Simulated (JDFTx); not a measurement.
| Quantity | Value |
|---|---|
| surface | YTl3(100), Tl/Y outermost, slab composition Y2Tl4 |
| bulk | YTl3, Pm-3m, lattice of mp-2393 (not re-optimised) |
| slab | 6 atoms in 3 planes, 1x1, 4.7 Å between the outermost planes |
| in-plane cell | 4.731 × 4.731 Å, 22.38 Å² |
| cell height | 20.7 Å |
| sampling | 6×6×1 k mesh, Fermi smearing 0.01 Ha, no spin polarisation |

Whether this polymorph is the ambient one wasn't checked.

All numbers are PBE, GBRV ultrasoft potentials, plane waves to 20/100 Ha results from JDFTx (a modified build), not measurements. Vacuum. The outer atoms relax from bulk positions, keeping the cell's symmetry; the lattice is not PBE's own optimum in this code, and that strain can shift the moves by a few hundredths of an ångström. Input:

```
lattice \
  8.9399919394 0.0000000000 0.0000000000 \
  0.0000000000 8.9399919394 0.0000000000 \
  0.0000000000 0.0000000000 39.1173307798
coords-type Lattice
ion Tl 0.5000000000 0.5000000000 -0.1142714980 1
ion Tl 0.5000000000 0.0000000000 0.0000000000 0
ion Tl 0.0000000000 0.5000000000 0.0000000000 0
ion Tl 0.5000000000 0.5000000000 0.1142714980 1
ion Y 0.0000000000 0.0000000000 -0.1142714980 1
ion Y 0.0000000000 0.0000000000 0.1142714980 1
ion-species pseudo/tl_pbe_v1.2.upf
ion-species pseudo/y_pbe_v1.4.upf
elec-cutoff 20 100
elec-ex-corr gga-PBE
coulomb-interaction Slab 001
coulomb-truncation-embed 0 0 0
kpoint-folding 6 6 1
elec-smearing Fermi 0.01
lcao-params 10
elec-n-bands 49
electronic-scf nIterations 100 energyDiffThreshold 1e-07
ionic-minimize nIterations 10 energyDiffThreshold 1e-5 knormThreshold 4e-4
dump-name vac.$VAR
dump End State Ecomponents EigStats BandEigs Forces ElecDensity IonicPositions Fillings Kpoints Dtot
```

Question: How far do the free atoms of the upper face move along the normal, and how much energy is released?

Answer: Tl (atom 4) 0.31 Å, Y (atom 6) -0.14 Å (positive: outward). The free energy falls by 0.266 eV per cell, 95 mJ/m².
